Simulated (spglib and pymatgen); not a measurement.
```
CELL_PARAMETERS angstrom
     -1.73060     1.73060     5.01038
      1.73060    -1.73060     5.01038
      1.73060     1.73060    -5.01038
ATOMIC_POSITIONS crystal
  Tb 0.00000 0.00000 0.00000
  Fe 0.75000 0.25000 0.50000
  Fe 0.25000 0.75000 0.50000
  B  0.63593 0.63593 0.00000
  B  0.36407 0.36407 0.00000
```

Question: Compute the reciprocal basis b1, b2, b3 (a_i·b_j = 2π δ_ij).

Answer: rows in 1/Å:
```
0.0000  1.8153  0.6270
1.8153  0.0000  0.6270
1.8153  1.8153  0.0000
```

Zone volume 4.133 Å⁻³.

Question: Reduce the Γ-centred 13×13×13 Monkhorst–Pack mesh by symmetry and time reversal: how many points are left?

Answer: 196 of 2197.

Question: Give a standard band path and its points in this reciprocal basis.

Answer: One answer among several that fit: the path of Hinuma et al. (seekpath, lattice type tI2): Γ–X, X–P, P–N, N–Γ, Γ–M, M–S, S_0–Γ, X–R, G–M.

```
point       k1      k2       k3
-----  -------  ------  -------
Γ       0.0000  0.0000   0.0000
X       0.0000  0.0000   0.5000
P       0.2500  0.2500   0.2500
N       0.0000  0.5000   0.0000
M       0.5000  0.5000  -0.5000
S       0.2798  0.7202  -0.2798
S_0    -0.2798  0.2798   0.2798
R      -0.0597  0.0597   0.5000
G       0.5000  0.5000  -0.0597
```

Structure: Materials Project mp-12075, relaxed with DFT. Worked out with spglib and pymatgen to 0.01 Å.
